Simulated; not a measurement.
Output of an unnamed-code run (abridged):

```
WARN basis.ecutwfc = 420 eV, the default
WARN dft: RAYON_NUM_THREADS=1 ignored (pool sized by the plan → 1); use --threads N
Pseudopotentials: kind: paw
Pseudopotential: Sc, paw, valence charge 11
Pseudopotential: Cl, paw, valence charge 7
Crystal: 8 atoms, lattice volume = 206.886 Å³
Basis set: ecut = 420 eV, 4009 PW (Γ), exchange–correlation on 90×90×90 points (8 copies of the dense FFT grid, shifted against one another)
Bands: 40, of which v1, the nominal top of the filled ones, is band 32 counted from 1 (31 counted from 0)
Symmetry: 6 space group operations
Space group: R32 (ITA 155), of the structure as read, at distance tolerance 5.9e-5 Å
k-points: 19 of 125 (time reversal used)
Initial density: superposition of atomic densities (neutral atoms: chi_scale 0, normalization atom), corrected by the library's trained network
Initial wavefunctions: pseudopotential atomic-orbital guess
Eigensolver: davidson
Functional: x = pbe(κ = 0.804, μ = 0.2195149727645171), c = pbe(β = 0.06672455060314922)
SCF iter   1: F=—  HF=-10763.503642 eV  |F-HF|=—  |Δ(HF+E_count)|=         —  Δρ=1.39e-3  dr2=5.06e-3  ethr=1.77e-3  ⟨swp⟩=6.2  Hψ=3236  notcnv=0
all-band conjugate gradients solve this SCF's bands
preconditioner: auto → Resta (q_TF=auto, 2.244 Å⁻¹)
SCF iter   2: F=—  HF=-10763.501234 eV  |F-HF|=—  |Δ(HF+E_count)|=   2.41e-3  S|Δr|=    0.00e0  Δρ=6.62e-4  dr2=8.76e-4  ethr=7.91e-6  ⟨swp⟩=2.6  Hψ=1412  notcnv=0
SCF iter   3: F=—  HF=-10763.501117 eV  |F-HF|=—  |Δ(HF+E_count)|=   1.17e-4  S|Δr|=    0.00e0  Δρ=2.01e-4  dr2=1.14e-4  ethr=1.37e-6  ⟨swp⟩=2.7  Hψ=1228  notcnv=0
SCF iter   4: F=—  HF=-10763.501144 eV  |F-HF|=—  |Δ(HF+E_count)|=   2.71e-5  S|Δr|=    0.00e0  Δρ=5.00e-5  dr2=1.24e-5  ethr=1.79e-7  ⟨swp⟩=2.2  Hψ=1068  notcnv=0
SCF iter   5: F=—  HF=-10763.501192 eV  |F-HF|=—  |Δ(HF+E_count)|=   4.82e-5  S|Δr|=    0.00e0  Δρ=1.56e-5  dr2=8.48e-7  ethr=1.94e-8  ⟨swp⟩=2.0  Hψ=1009  notcnv=0
SCF iter   6: F=-10763.501193 eV  HF=-10763.501193 eV  |F-HF|=5.34e-8  |Δ(HF+E_count)|=   5.70e-7  S|Δr|=    0.00e0  Δρ=4.68e-6  dr2=8.43e-8  ethr=1.56e-10  ⟨swp⟩=9.0  Hψ=3423  notcnv=0
SCF 1 converged in 6 iterations: F = -10763.501193 eV  dr2 = 8.43e-8
SCF converged after 6 iterations
Stability not checked (fill_not_monotonic)
Free energy (F): -10763.501193 eV
Harris-Foulkes:  -10763.501193 eV  (|F-HF|=5.34e-8)
Internal energy: -10763.501193 eV  (E = F + TS)
E sigma→0 (E₀):  -10763.501193 eV
Fermi energy:    3.871601 eV
Step filling:    the computed levels leave a gap of 2.4699 eV = 18.2 smearing widths
--- Per-component energies (eV) ---
  E_band       = -609.194428
  E_kinetic    = 1504.319924
  E_local      = -4354.753116  (includes V_loc(G=0)·N_el)
  E_nonlocal   = 330.956734
  E_hartree    = 1559.931836
  E_xc         = -858.005908
  E_vxc        = -999.166348  (∫ρ·V_xc dr)
  E_paw        = -5865.343126  (= ΣΔE_a)
  E_vpaw       = -210.419237  (= ΣTr[D̂ρ^β])
  E_aug_tail   = 0.000562  (compensation charges beyond the density's cutoff)
  E_ewald      = -3080.608100
  E_smearing   = 0.000000  (= −TS)
  E_closure    = 0.000000  (closes the sum)
  Σ components = -10763.501193   (vs F -10763.501193, Δ=0.00e0)
--- Forces (eV/Å), atoms counted from 1 ---
  atom   1  Sc     0.00000000    -0.00000011     3.71189616
  atom   2  Sc    -0.00000000     0.00000011    -3.71189616
  atom   3  Cl    -0.22222487     0.00000000    -0.00000000
  atom   4  Cl     0.11111244    -0.19245239    -0.00000001
  atom   5  Cl     0.11111244     0.19245239     0.00000001
  atom   6  Cl     0.92305388    -0.00000000     0.00000000
  atom   7  Cl    -0.46152694     0.79938811     0.00000002
  atom   8  Cl    -0.46152694    -0.79938811    -0.00000002
  max |Σ_I F_I| component: 4.34e-16 eV/Å
--- Stress (GPa, compression-positive) ---
        9.675905      -0.000000       0.000000
       -0.000000       9.675905       0.000000
        0.000000       0.000000       6.664841
  P = ⅓ Tr σ = 8.6722 GPa (86.722 kbar)
  The stress holds the Pulay correction. Without it, at fixed plane waves, as pw.x and ABINIT print it: P = 8.6642 GPa
--- Band table (eV; the first three rows and the last of 19) ---
  k-point 0: bands = ["-46.1470", "-46.1452", "-24.8777", "-24.8777", "-24.8412", "-24.8412", "-24.8273", "-24.7976", "-12.3845", "-11.8630", "-11.8630", "-10.7703", "-10.4410", "-10.4410", "-2.3939", "-1.4142", "-1.4142", "-1.1210", "-1.0217", [...]
  k-point 1: bands = ["-46.1468", "-46.1453", "-24.8764", "-24.8751", "-24.8464", "-24.8425", "-24.8227", "-24.7998", "-12.3312", "-11.8993", "-11.8641", "-10.7634", "-10.4870", "-10.4438", "-2.2407", "-1.4306", "-1.3742", "-1.0765", "-0.9472", [...]
  k-point 2: bands = ["-46.1465", "-46.1457", "-24.8742", "-24.8689", "-24.8551", "-24.8448", "-24.8148", "-24.8054", "-12.2045", "-11.9983", "-11.8658", "-10.7443", "-10.5690", "-10.4484", "-1.9065", "-1.5434", "-1.3238", "-0.8919", "-0.7588", [...]
  k-point 18: bands = ["-46.1467", "-46.1455", "-24.8740", "-24.8736", "-24.8497", "-24.8450", "-24.8166", "-24.8042", "-12.2532", "-11.9110", "-11.8644", "-10.8824", "-10.4795", "-10.4471", "-1.8893", "-1.5420", "-1.3583", "-0.7953", "-0.7068", [...]
```

The structure:

```xyz
8
Lattice="3.2823 1.8950 5.5436 -3.2823 1.8950 5.5436 0.0000 -3.7900 5.5436" Properties=species:S:1:pos:R:3 pbc="T T T"
Sc     0.0000     0.0000     3.9415
Sc     0.0000     0.0000    12.6893
Cl    -0.4595     1.8950     5.5436
Cl    -1.4114    -1.3455     5.5436
Cl     1.8709    -0.5496     5.5436
Cl    -2.8228     0.0000     8.3154
Cl     1.4114    -2.4446     8.3154
Cl     1.4114     2.4446     8.3154
```

### Question
Reconstruct the input of this run.

### Answer
Other spellings and defaults could give the same log, and not every line can be read from it. The input that was run (DFT, PBE, plane waves, default PAW files):

Input for the unnamed code:
```yaml
# ScCl3
crystal:
  lattice:
    - [3.282278, 1.895024, 5.543582]
    - [-3.282278, 1.895024, 5.543582]
    - [0.000000, -3.790049, 5.543582]
  atoms:
    - { symbol: Sc, position: [0.237000, 0.237000, 0.237000] }
    - { symbol: Sc, position: [0.763000, 0.763000, 0.763000] }
    - { symbol: Cl, position: [0.430000, 0.570000, 0.000000] }
    - { symbol: Cl, position: [0.000000, 0.430000, 0.570000] }
    - { symbol: Cl, position: [0.570000, 0.000000, 0.430000] }
    - { symbol: Cl, position: [0.070000, 0.930000, 0.500000] }
    - { symbol: Cl, position: [0.500000, 0.070000, 0.930000] }
    - { symbol: Cl, position: [0.930000, 0.500000, 0.070000] }
kpoints:
  mp_grid: { grid: [5, 5, 5] }
hamiltonian:
  xc: pbe
  pseudopotentials: { kind: paw }
scf:
  occupations: { method: cold, width: 0.136 eV }
output:
  forces: true
  eigenvalues: true
  stress: true
```

The starting cell was generated: these elements placed on a structure prototype, without a prior relaxation; it need not be a known phase or ordering of this composition. With a pressure of about 9 GPa the cell is away from its equilibrium volume at this level. Forces in this geometry exceed 1 eV/Å. The unnamed code's pressure includes its estimate of the finite-basis (Pulay) stress.

The unnamed code is a quantum-chemistry and plane-wave program.
